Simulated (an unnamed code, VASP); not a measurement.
# Cross-check of SnTeSe between VASP and the unnamed code

Wanted: the spread between two codes on one cell, functional and k mesh. Of the first pair: The structure shown is the start of the unnamed-code relaxation below; VASP solves that cell, so the two are compared at the walk's first step.

Main program and level: unnamed code; plane waves, with VASP 6.6.1 beside it; PBE.

**1. Starting point**

The cell holds 3 atoms: 1 Te, 1 Sn and 1 Se. Its edges and angles: a = 3.519 Å, b = 3.519 Å, c = 29.907 Å, α = 90.0°, β = 90.0°, γ = 120.0°. Vacuum lies along c. The height across the vacuum is the one that the program set for its solve, not the one typed.

**2. The unnamed code: relaxation, PBE**

The unnamed code runs on its default PAW (the set named soft_2) files.

The two programs are compared at the cell with which this relaxation starts, whose forces are those of its first step.

The input, input.yaml:

```yaml
crystal:
  lattice:
    - [3.51850371, 0.0, 0.0]
    - [-1.75925186, 3.0471136, 0.0]
    - [0.0, 0.0, 19.19828325]
  atoms:
    - { symbol: Te, position: [0.66666667, 0.33333333, 0.57952981] }
    - { symbol: Sn, position: [0.33333333, 0.66666667, 0.48946508] }
    - { symbol: Se, position: [0.0, 0.0, 0.42047019] }
  periodic: [true, true, false]
kpoints:
  mp_grid: { grid: [9, 9, 1] }
scf:
  occupations: { method: fermi_dirac, width: 0.05 }
hamiltonian:
  xc: pbe
  pseudopotentials: { kind: paw }
output:
  forces: true
  stress: true
relax:
  f_tol: 0.02
  max_steps: 50
  cell: {}
```

The run is started by

```
dft run input.yaml --threads 4 --pin off --max-ram 8192MiB --backend cpu --events-out ev --progress --plain --runs-dir out
```

Numbers of over 12 decimals in the logs are rounded to 6 here.

Output:

```text
Warning: crystal.periodic: the lattice vector that does not repeat stood 0.000° off the slab's normal, 19.198 Å along it as the deck builds it. The run solves the slab on a vector along the normal, 29.907 Å long, with every atom where it was (on the deck's vector they left 16.14 Å outside them, and the widest stretch free of ions among them is 1.73 Å). A fractional position that the run reports is one of the run's ce [...]
crystal.periodic: the lattice vector that does not repeat stood 0.000° off the slab's normal, 19.198 Å along it as the deck builds it. The run solves the slab on a vector along the normal, 29.907 Å long, with every atom where it was (on the deck's vector they left 16.14 Å outside them, and the widest stretch free of ions among them is 1.73 Å). A fractional position that the run reports is one of the run's cell, which [...]
Engine: dft, x86_64-unknown-linux-gnu
Pseudopotentials: kind: paw
Pseudopotential: Te, paw, valence charge 16, recommended cutoff 420 eV (normal), Te.paw
Pseudopotential: Sn, paw, valence charge 14, recommended cutoff 420 eV (normal), Sn.paw
Pseudopotential: Se, paw, valence charge 16, recommended cutoff 420 eV (normal), Se.paw
Functional definition: PBE
  parameter kappa = 0.804
  parameter beta = 0.066725
  exchange = pbe_x(kappa = kappa, mu = beta*pi^2/3)
  correlation = pbe_c(beta = beta)
Crystal: 3 atoms, lattice volume = 320.645 Å³
Basis set: ecut = 420 eV, 6201 PW (Γ), exchange–correlation on 48×48×400 points (8 copies of the dense FFT grid, shifted against one another)
Bands: 28, of which v1, the nominal top of the filled ones, is band 23 counted from 1 (22 counted from 0)
Symmetry: 6 space group operations
Space group: P3m1 (ITA 156), of the structure as read, at distance tolerance 6.8e-5 Å
k-points: 12 of 81 (time reversal used)
Non-local potential: Te, projectors of the file, l = 0: 2, l = 1: 2, l = 2: 2, l = 3: 2
Non-local potential: Sn, projectors of the file, l = 0: 2, l = 1: 2, l = 2: 2, l = 3: 2
Non-local potential: Se, projectors of the file, l = 0: 2, l = 1: 2, l = 2: 3, l = 3: 1
PAW form: soft (Blöchl's): semilocal exchange-correlation on the pseudo side does not see the compensation charge
PAW one-centre angular grid: Te, 590 points (default); XC on 64 Gauss nodes
PAW one-centre angular grid: Sn, 590 points (default); XC on 64 Gauss nodes
PAW one-centre angular grid: Se, 590 points (default); XC on 64 Gauss nodes
Initial density: superposition of atomic densities (neutral atoms: chi_scale 0, normalization atom), corrected by the library's trained network
Initial wavefunctions: pseudopotential atomic-orbital guess
Functional: x = pbe(κ = 0.804, μ = 0.219515), c = pbe(β = 0.066725)
SCF iter   1: F=—  HF=-18471.187782 eV  |F-HF|=—  |Δ(HF+E_count)|=         —  Δρ=1.61e-3  dr2=7.96e-2  ethr=1.77e-3  ⟨swp⟩=17.4  Hψ=2747  notcnv=0
[...]
SCF 7 converged in 5 iterations: F = -18473.771742 eV  dr2 = 6.52e-9
relax step   7: F+E_penalty+E_count = -18473.77174202 eV  Δ(F+E_penalty+E_count) = -1.331e-5 eV  max|allowed force component| = 2.852e-3 eV/Å  Δτ_max = 0.0015 Å  P = +0.006 N/m  Ω = 408.361 Å³  energy of the carried Pulay correction = -7.266e-3 eV  fix = [c, alpha, beta]  reactions: c +0.000 N/m  (5 SCF iters, dr2 threshold 2.78e-8 eV, accepted)
[...]
relax step   8: F+E_penalty+E_count = -18473.78161574 eV  Δ(F+E_penalty+E_count) = -9.874e-3 eV  max|allowed force component| = 5.746e-3 eV/Å  Δτ_max = 0.0000 Å  P = +0.144 N/m  Ω = 408.361 Å³  fix = [c, alpha, beta]  reactions: c +0.000 N/m  stress off target by 1.44e-1 N/m on what of the cell is left free  SCF on the basis re-selected at this cell (its energy is not comparable with the rows above)  (8 SCF iters)
[...]
relax step   9: F+E_penalty+E_count = -18473.78184835 eV  Δ(F+E_penalty+E_count) = -2.326e-4 eV  max|allowed force component| = 1.301e-2 eV/Å  Δτ_max = 0.0038 Å  P = +0.018 N/m  Ω = 410.122 Å³  energy of the carried Pulay correction = -7.369e-5 eV  fix = [c, alpha, beta]  reactions: c +0.000 N/m  (5 SCF iters, dr2 threshold 3.03e-8 eV, accepted)
[...]
relax step  10: F+E_penalty+E_count = -18473.78192335 eV  Δ(F+E_penalty+E_count) = -7.500e-5 eV  max|allowed force component| = 1.295e-2 eV/Å  Δτ_max = 0.0000 Å  P = +0.018 N/m  Ω = 410.122 Å³  fix = [c, alpha, beta]  reactions: c +0.000 N/m  stress off target by 1.78e-2 N/m on what of the cell is left free  SCF on the basis re-selected at this cell (its energy is not comparable with the rows above)  (7 SCF iters)
basis re-selected at this cell: Δ(F+E_penalty+E_count) = -7.500e-5 eV, ΔP = -0.000 N/m vs the last step (what re-selecting the basis moved, of the pressure what is left beyond the Pulay correction that the steps carried, after the strain that the cell walked since its last selection, with what the two solves' SCF thresholds leave and, on support functions, any second-order correction that the steps lacked; it is no m [...]
SCF converged after 7 iterations
Free energy (F): -18473.781923 eV
Harris-Foulkes:  -18473.781923 eV  (|F-HF|=1.82e-10)
Internal energy: -18473.772459 eV  (E = F + TS)
E sigma→0 (E₀):  -18473.777191 eV
Entropy (-TS):   -0.009464 eV (-3.155 meV/atom)
Fermi energy:    -5.199989 eV
--- Per-component energies (eV) ---
  E_band       = -1374.710529
  E_kinetic    = 484.367564
  E_local      = -84782.344545  (includes V_loc(G=0)·N_el)
  E_nonlocal   = -937.120337
  E_hartree    = 42339.069475
  E_xc         = -608.934623
  E_vxc        = -295.770983  (∫ρ·V_xc dr)
  E_paw        = -10713.553182  (= ΣΔE_a)
  E_vpaw       = -521.980497  (= ΣTr[D̂ρ^β])
  E_aug_tail   = -0.000795  (compensation charges beyond the density's cutoff)
  E_ewald      = 35744.743985
  E_smearing   = -0.009464  (= −TS)
  E_closure    = -0.000000  (closes the sum)
  Σ components = -18473.781923   (vs F -18473.781923, Δ=0.00e0)
--- Forces (eV/Å), atoms counted from 1 ---
  atom   1  Te     0.00000000     0.00000000    -0.00564099
  atom   2  Sn     0.00000000    -0.00000000     0.01294957
  atom   3  Se    -0.00000000    -0.00000000    -0.00730877
  max |Σ_I F_I| component: 1.98e-7 eV/Å
--- 2D stress c σ (N/m, compression-positive) ---
        0.017809      -0.000000       0.000000
       -0.000000       0.017809      -0.000000
        0.000000      -0.000000       0.000000
  P = ½ c Tr σ = 0.0178 N/m
--- Relaxed structure (8 steps of the walk, 8 accepted, 2 SCFs on fresh bases) ---
  F+E_penalty+E_count = -18473.78192335 eV   max|allowed force component| = 1.295e-2 eV/Å   (the final SCF, on the basis selected at the relaxed cell)
  cell:  # Å, volume = 410.1218 Å³
    - [3.979259, 3.2647771310543205e-9, 0]
    - [-1.989629, 3.446139, 0]
    - [0, 0, 29.907343]
  atoms:
    - { symbol: Te, position: [0.666667, 0.333333, 0.377641] }
    - { symbol: Sn, position: [0.333333, 0.666667, 0.315325] }
    - { symbol: Se, position: [3.67858220538741e-18, 3.678582205387413e-18, 0.263159] }
```

Elapsed: 18 s, on 4 threads of Intel Xeon Platinum 8488C (Sapphire Rapids), shared host; peak memory 0.79 GiB.

**3. VASP: single point, PBE, start cell, pair 1**

The same cell, functional, mesh and smearing now go to VASP, with its own data sets.

Lines of VASP's logs that name or quote its potential files are left out.

The input, INCAR:

```
SYSTEM = SnTeSe
PREC = Accurate
ENCUT = 400
EDIFF = 1E-06
NELM = 120
ISMEAR = -1
SIGMA = 0.05
LREAL = .FALSE.
ALGO = Normal
GGA = PE
NBANDS = 19
LORBIT = 11
LWAVE = .FALSE.
LCHARG = .FALSE.
ISIF = 2
LDIPOL = .TRUE.
IDIPOL = 3
DIPOL = 0.5 0.5 0.319
LVHAR = .TRUE.
LASPH = .TRUE.
GGA_COMPAT = .FALSE.
NELMDL = -8
```

The input, POSCAR:

```
SnTeSe
1.0
    3.5185040000      0.0000000000      0.0000000000
   -1.7592520000      3.0471140000      0.0000000000
    0.0000000000      0.0000000000     29.9073430000
Te Sn Se
1 1 1
Direct
    0.6666667214      0.3333334427      0.3720148928
    0.3333332786      0.6666665573      0.3142000612
    0.0000000000      0.0000000000      0.2699105032
```

The input, KPOINTS:

```
Automatic mesh
0
Gamma
9 9 1
0 0 0
```

PAW data sets: Te, Sn_d and Se (PBE family, release 64).

The run is started by

```
mpirun -np 1 vasp_std
```

Output:

```text
[banner, memory and clock lines left out]
running    1 mpi-ranks, on    1 nodes
 distrk:  each k-point on    1 cores,    1 groups
 distr:  one band on    1 cores,    1 groups

 POSCAR found type information on POSCAR TeSnSe
 POSCAR found :  3 types and       3 ions
 LDA part: xc-table for (Slater+PW92), standard interpolation
 POSCAR, INCAR and KPOINTS ok, starting setup
 FFT: planning ... GRIDC
 FFT: planning ... GRID_SOFT
 FFT: planning ... GRID
 WAVECAR not read
 entering main loop
       N       E                     dE             d eps       ncg     rms          rms(c)
DAV:   1     0.172559544765E+03    0.17256E+03   -0.97861E+03   552   0.877E+02
DAV:   2     0.799783847368E+01   -0.16456E+03   -0.16074E+03   583   0.216E+02
DAV:   3    -0.831996295172E+01   -0.16318E+02   -0.16213E+02   636   0.848E+01
DAV:   4    -0.866738070948E+01   -0.34742E+00   -0.34713E+00   650   0.140E+01
DAV:   5    -0.867856577338E+01   -0.11185E-01   -0.11184E-01   722   0.217E+00
DAV:   6    -0.867867432147E+01   -0.10855E-03   -0.10855E-03   636   0.192E-01
DAV:   7    -0.867868020929E+01   -0.58878E-05   -0.58879E-05   727   0.414E-02
DAV:   8    -0.867868029381E+01   -0.84519E-07   -0.84410E-07   572   0.497E-03    0.108E+01
DAV:   9    -0.846607544467E+01    0.21260E+00   -0.25264E-01   606   0.573E+00    0.651E+00
DAV:  10    -0.840413096694E+01    0.61944E-01   -0.29445E-01   599   0.417E+00    0.510E-01
DAV:  11    -0.840030586015E+01    0.38251E-02   -0.31225E-02   590   0.189E+00    0.388E-01
DAV:  12    -0.839992270627E+01    0.38315E-03   -0.32221E-03   626   0.381E-01    0.192E-01
DAV:  13    -0.839968822633E+01    0.23448E-03   -0.76467E-04   639   0.390E-01    0.892E-02
DAV:  14    -0.839956698067E+01    0.12125E-03   -0.24932E-04   628   0.928E-02    0.471E-02
[...]
DAV:  19    -0.839987636690E+01   -0.71613E-04   -0.33674E-06   479   0.816E-03    0.340E-03
DAV:  20    -0.839991154520E+01   -0.35178E-04   -0.94597E-07   501   0.331E-03    0.203E-03
DAV:  21    -0.839993146762E+01   -0.19922E-04   -0.44233E-07   483   0.240E-03    0.205E-03
DAV:  22    -0.839993572949E+01   -0.42619E-05   -0.15611E-07   526   0.190E-03    0.130E-03
DAV:  23    -0.839994094923E+01   -0.52197E-05   -0.10477E-07   464   0.131E-03    0.713E-04
DAV:  24    -0.839994289006E+01   -0.19408E-05   -0.31595E-08   467   0.768E-04    0.756E-04
DAV:  25    -0.839994456283E+01   -0.16728E-05   -0.28982E-08   457   0.682E-04    0.325E-04
DAV:  26    -0.839994533646E+01   -0.77363E-06   -0.74439E-09   467   0.343E-04
   1 F= -.83999453E+01 E0= -.83971109E+01  d E =-.566885E-02
```

From OUTCAR (step 3):

```text
ion  position               nearest neighbor table
   1  0.667  0.333  0.372-   2 2.67   2 2.67   2 2.67
   2  0.333  0.667  0.314-   3 2.43   3 2.43   3 2.43   1 2.67   1 2.67   1 2.67
   3  0.000  0.000  0.270-   2 2.43   2 2.43   2 2.43

  LATTYP: Found a hexagonal cell.
 ALAT       =     3.5185040000
 C/A-ratio  =     8.5000167685

 Subroutine GETGRP returns: Found  6 space group operations
 (whereof  6 operations were pure point group operations)

The static configuration has the point symmetry C_3v.

 Found     12 irreducible k-points:

   k-points           NKPTS =     12   k-points in BZ     NKDIM =     12   number of bands    NBANDS=     19

   dimension x,y,z NGX =    24 NGY =   24 NGZ =  196
   dimension x,y,z NGXF=    48 NGYF=   48 NGZF=  392

   ENCUT  =  400.0 eV  29.40 Ry    5.42 a.u.   5.74  5.74 48.77*2*pi/ulx,y,z

   NELECT =      26.0000    total number of electrons

 k-points in reciprocal lattice and weights: Automatic mesh
   0.00000000  0.00000000  0.00000000       0.012
   0.11111111  0.00000000  0.00000000       0.074
   0.22222222  0.00000000  0.00000000       0.074
   0.33333333 -0.00000000  0.00000000       0.074
   0.44444444  0.00000000  0.00000000       0.074
   0.11111111  0.11111111  0.00000000       0.074
   0.22222222  0.11111111  0.00000000       0.148
   0.33333333  0.11111111  0.00000000       0.148
   0.44444444  0.11111111  0.00000000       0.074
   0.22222222  0.22222222  0.00000000       0.074
   0.33333333  0.22222222  0.00000000       0.148
   0.33333333  0.33333333  0.00000000       0.025

 dipolmoment           0.000000      0.000000     -0.004102 electrons x Angstroem

 average (electrostatic) potential at core
       1 -96.0299       2-109.5736       3 -60.6771

 E-fermi :  -1.3089

 k-point     1 :       0.0000    0.0000    0.0000
  band No.  band energies     occupation
    ...
      7     -15.1965      2.00000
      8      -8.6982      2.00000
      9      -4.5616      2.00000
     10      -3.6554      2.00000
     11      -3.6554      2.00000
     12      -1.1021      0.03146
     13      -1.1021      0.03145
     14      -0.0618      0.00000
     15       1.7720      0.00000
     16       2.3861      0.00000
    ...

 k-point     2 :       0.1111    0.0000    0.0000
  band No.  band energies     occupation
    ...
      9      -4.9096      2.00000
     10      -4.4221      2.00000
     11      -4.0281      2.00000
     12      -2.3806      2.00000
     13      -1.2681      0.61317
     14       0.6580      0.00000
     15       1.7206      0.00000
     16       2.3902      0.00000
     17       2.5423      0.00000
     18       2.8798      0.00000
    ...

 k-point     3 :       0.2222    0.0000    0.0000
  band No.  band energies     occupation
    ...
      9      -6.7392      2.00000
     10      -4.7729      2.00000
     11      -4.5002      2.00000
     12      -3.9666      2.00000
     13      -1.6810      1.99883
     14      -0.0119      0.00000
     15       1.9691      0.00000
     16       2.6717      0.00000
     17       3.1020      0.00000
     18       3.5835      0.00000
    ...

  Total       17.3670165     17.3670182     15.0788880      0.0000000      0.0000000      0.0000000
  in kB       86.7783155     86.7783242     75.3451522      0.0000000      0.0000000      0.0000000
  external PRESSURE =      82.9672640 kB  Pullay stress =       0.0000000 kB

  energy-cutoff  :      400.00
  volume of cell :      320.65
      direct lattice vectors                 reciprocal lattice vectors
     3.518504000  0.000000000  0.000000000     0.284211699  0.164089693  0.000000000
    -1.759252000  3.047114000  0.000000000     0.000000000  0.328179385  0.000000000
     0.000000000  0.000000000 29.907343000     0.000000000  0.000000000  0.033436605

 POSITION                                       TOTAL-FORCE (eV/Angst)
 -----------------------------------------------------------------------------------
      1.75925      1.01570     11.12598         0.000000      0.000000      4.297345
     -0.00000      2.03141      9.39689        -0.000000     -0.000000      1.497555
      0.00000      0.00000      8.07231        -0.000000     -0.000000     -5.794901
 -----------------------------------------------------------------------------------
    total drift:                               -0.000001      0.000055     -0.002878

  FREE ENERGIE OF THE ION-ELECTRON SYSTEM (eV)
  ---------------------------------------------------
  free  energy   TOTEN  =        -8.3999453365 eV

  energy  without entropy=       -8.3942764845  energy(sigma->0) =       -8.39711091

 vacuum level on the upper side and lower side of the slab         2.763         2.832

 total charge
# of ion       s       p       d       tot
------------------------------------------
    1        1.406   2.100   0.064   3.571
    2        1.105   1.410  10.262  12.776
    3        1.482   2.518   0.062   4.061
--------------------------------------------------
tot          3.993   6.028  10.388  20.409

[... 3 further parts left out ...]
```

**4. Side by side**

Known differences besides the potentials themselves: the unnamed code cuts the interaction across the vacuum, VASP repeats the sheet with a dipole correction (LDIPOL); the data sets hold 46 valence electrons in the unnamed code (on its default PAW (the set named soft_2) files) and 26 in VASP; the cutoff is 420 eV in the unnamed code and 400 eV in VASP. Total energies have different zeros and are not compared.

Forces (eV/Å; atoms numbered as in POSCAR):

```csv
atom,"unnamed code x, y, z","VASP x, y, z"
Te1,"0.000, 0.000, 4.247","0.000, 0.000, 4.297"
Sn2,"0.000, 0.000, 1.502","0.000, 0.000, 1.498"
Se3,"0.000, 0.000, -5.749","0.000, 0.000, -5.795"
```

The forces differ by 23 meV/Å r.m.s., which is 0.9 % of the r.m.s. force of 2.456 eV/Å (both taken over all components). Where the cell holds vacuum, a pressure given here is an average over it and none of the material.

**5. The unnamed code: relaxation, PBE**

This run makes the geometry at which the two programs are then compared.

The structure compared here is the end of the unnamed-code relaxation.

This is the run of step 2 again, met here at its other cell.

**6. VASP: single point, PBE, relaxed cell, pair 2**

The same cell, functional, mesh and smearing now go to VASP, with its own data sets.

INCAR is that of step 3.

The input, POSCAR:

```
SnTeSe
1.0
    3.9792589244      0.0000000033      0.0000000000
   -1.9896294650      3.4461393151      0.0000000000
    0.0000000000      0.0000000000     29.9073432768
Te Sn Se
1 1 1
Direct
    0.6666666667      0.3333333333      0.3776413566
    0.3333333333      0.6666666667      0.3153252816
    0.0000000000      0.0000000000      0.2631588268
```

KPOINTS is that of step 3.

The run is started by

```
mpirun -np 1 vasp_std
```

Output:

```text
[... set-up lines as in an earlier step ...]
 entering main loop
       N       E                     dE             d eps       ncg     rms          rms(c)
DAV:   1     0.155980777173E+03    0.15598E+03   -0.92568E+03   552   0.829E+02
DAV:   2     0.570104739186E+01   -0.15028E+03   -0.14727E+03   594   0.204E+02
DAV:   3    -0.106583966067E+02   -0.16359E+02   -0.16286E+02   569   0.775E+01
DAV:   4    -0.111908118635E+02   -0.53242E+00   -0.53004E+00   654   0.167E+01
[...]
DAV:  24    -0.110197341493E+02   -0.30380E-05   -0.66719E-08   471   0.676E-04    0.216E-04
DAV:  25    -0.110197354671E+02   -0.13179E-05   -0.19010E-08   484   0.509E-04    0.221E-04
DAV:  26    -0.110197361057E+02   -0.63851E-06   -0.42702E-09   446   0.272E-04
   1 F= -.11019736E+02 E0= -.11015031E+02  d E =-.940929E-02
```

From OUTCAR (step 6):

```text
  Total        0.0110163      0.0110163      0.0166214      0.0000000      0.0000000      0.0000000
  in kB        0.0430363      0.0430363      0.0649328      0.0000000      0.0000000      0.0000000
  external PRESSURE =       0.0503351 kB  Pullay stress =       0.0000000 kB

 POSITION                                       TOTAL-FORCE (eV/Angst)
 -----------------------------------------------------------------------------------
      1.98963      1.14871     11.29425         0.000000     -0.000000      0.005127
     -0.00000      2.29743      9.43054        -0.000000      0.000000      0.015255
      0.00000      0.00000      7.87038         0.000000     -0.000000     -0.020382
 -----------------------------------------------------------------------------------
    total drift:                               -0.000000      0.000000      0.001502

  FREE ENERGIE OF THE ION-ELECTRON SYSTEM (eV)
  ---------------------------------------------------
  free  energy   TOTEN  =       -11.0197361057 eV

  energy  without entropy=      -11.0103268113  energy(sigma->0) =      -11.01503146

[... 1 part as in an earlier step ...]

[... 2 further parts left out ...]
[key lines of the parts left out:]
E-fermi :  -2.9706
```

**7. Differences**

What differs besides the data sets and the points named for the pairs above, as far as they apply: the data sets hold 46 valence electrons in the unnamed code (on its default PAW (the set named soft_2) files) and 26 in VASP. Total energies have different zeros and are not compared.

The largest component of a force difference here is 13 meV/Å. Where the cell holds vacuum, a pressure given here is an average over it and none of the material.

**8. Results**

| Property | Result |
| --- | --- |
| r.m.s. force difference (single point, PBE, start cell, pair 1) | 0.93 % of the r.m.s. force |
| r.m.s. force difference (single point, PBE, relaxed cell, pair 2) | 5.7 meV/Å |

In words: The r.m.s. force difference is 5.7 meV/Å (single point, PBE, relaxed cell, pair 2), within the 12 meV/Å picked in this series as the mark of a large difference. The data sets hold unlike numbers of valence electrons (46 in the unnamed code and 26 in VASP), so part of the differences may come from the potentials. How closely two codes agree says nothing of how well the functional describes the real material.

[Lines on the potential files, build, host, timing and source positions are cut from VASP's logs without a mark.]

[Logs are printed without paths, hosts, clocks, repeated set-up lines and the standing remarks that a program may print on its own settings, such as how far it seeks lower states.]

[Hosts, paths, dates, database ids (printed as entryN), source tags and the programs' standing remarks are cut or masked in the printed files.]

[VASP runs that did not converge can be left out without a line of their own.]
